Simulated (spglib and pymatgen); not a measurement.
Space group P2₁ (No. 4); a = 7.3295 Å, b = 7.3423 Å, c = 8.4046 Å, α = 90.00°, β = 96.33°, γ = 90.00°

| atom | site | symmetry | x | y | z |
|---|---|---|---|---|---|
| Cu | 2a | 1 | 0.3619 | 0.5905 | 0.0882 |
| Cu | 2a | 1 | 0.3191 | 0.1084 | 0.5875 |
| Te | 2a | 1 | 0.1278 | 0.4584 | 0.3880 |
| Te | 2a | 1 | 0.6466 | 0.2292 | 0.2333 |
| Pb | 2a | 1 | 0.1264 | 0.1000 | 0.0610 |
| Cl | 2a | 1 | 0.5508 | 0.3243 | 0.6214 |
| Cl | 2a | 1 | 0.1080 | 0.3418 | 0.7717 |
| O | 2a | 1 | 0.5398 | 0.4710 | 0.2422 |
| O | 2a | 1 | 0.1457 | 0.4748 | 0.1631 |
| O | 2a | 1 | 0.8683 | 0.4178 | 0.3763 |
| O | 2a | 1 | 0.7959 | 0.2550 | 0.0579 |
| O | 2a | 1 | 0.1915 | 0.2087 | 0.3916 |
| O | 2a | 1 | 0.4629 | 0.1509 | 0.0635 |

Task: List all atoms of the conventional cell.

Result: 26 atoms, in fractional coordinates:

| atom | x | y | z |
|---|---|---|---|
| Cu | 0.3619 | 0.5905 | 0.0882 |
| Cu | 0.6381 | 0.0905 | 0.9118 |
| Cu | 0.3191 | 0.1084 | 0.5875 |
| Cu | 0.6809 | 0.6084 | 0.4125 |
| Te | 0.1278 | 0.4583 | 0.3880 |
| Te | 0.8722 | 0.9583 | 0.6120 |
| Te | 0.3534 | 0.7292 | 0.7667 |
| Te | 0.6466 | 0.2292 | 0.2333 |
| Pb | 0.1264 | 0.1000 | 0.0610 |
| Pb | 0.8736 | 0.6000 | 0.9390 |
| Cl | 0.4492 | 0.8243 | 0.3786 |
| Cl | 0.5508 | 0.3243 | 0.6214 |
| Cl | 0.1080 | 0.3418 | 0.7717 |
| Cl | 0.8920 | 0.8418 | 0.2283 |
| O | 0.4602 | 0.9710 | 0.7578 |
| O | 0.5398 | 0.4710 | 0.2422 |
| O | 0.1457 | 0.4748 | 0.1631 |
| O | 0.8543 | 0.9748 | 0.8369 |
| O | 0.1317 | 0.9178 | 0.6237 |
| O | 0.8683 | 0.4178 | 0.3763 |
| O | 0.2041 | 0.7550 | 0.9421 |
| O | 0.7959 | 0.2550 | 0.0579 |
| O | 0.1915 | 0.2087 | 0.3916 |
| O | 0.8085 | 0.7087 | 0.6084 |
| O | 0.4629 | 0.1509 | 0.0635 |
| O | 0.5371 | 0.6509 | 0.9365 |

The structure is the DFT-relaxed one (GGA, GGA+U or r2SCAN) of Materials Project entry mp-1192807. Analysis: spglib and pymatgen, 0.01 Å.
